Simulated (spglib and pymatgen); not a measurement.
```cif
data_Mn7Ti5
_chemical_formula_sum 'Ti5 Mn7'
_space_group_name_H-M_alt 'P-3m1'
_space_group_IT_number 164
_space_group_name_Hall '-P 3 2"'
_cell_length_a 5.12266
_cell_length_b 5.12266
_cell_length_c 7.74387
_cell_angle_alpha 90.000
_cell_angle_beta 90.000
_cell_angle_gamma 120.000
loop_
_atom_site_label
_atom_site_type_symbol
_atom_site_symmetry_multiplicity
_atom_site_Wyckoff_symbol
_atom_site_fract_x
_atom_site_fract_y
_atom_site_fract_z
_atom_site_occupancy
Ti1 Ti 2 d 0.33333 0.66667 0.43398 1
Ti2 Ti 2 d 0.33333 0.66667 0.06074 1
Ti3 Ti 1 b 0.00000 0.00000 0.50000 1
Mn1 Mn 6 i 0.34406 0.17203 0.24138 1
Mn2 Mn 1 a 0.00000 0.00000 0.00000 1
```

**Question.** Describe the stacking of atomic layers parallel to (100) and the surface mesh of an ideal cut.

**Answer.** Surface mesh 5.123 Å × 7.744 Å, angle 90.0°, area 39.67 Å². The stacking repeats (up to a lateral shift) every 4.436 Å. Layers (atoms within 0.1 Å grouped), per mesh:

| layer | height (Å) | atoms | gap to next (Å) |
|---|---|---|---|
| 1 | 0.03 | Mn Ti2 | 0.73 |
| 2 | 0.76 | Mn2 | 0.76 |
| 3 | 1.53 | Mn Ti | 0.76 |
| 4 | 2.29 | Mn2 | 0.73 |
| 5 | 3.02 | Ti2 Mn | 1.45 |

Structure: Materials Project mp-1217189, relaxed with DFT. (spglib and pymatgen; tolerance 0.01 Å.)
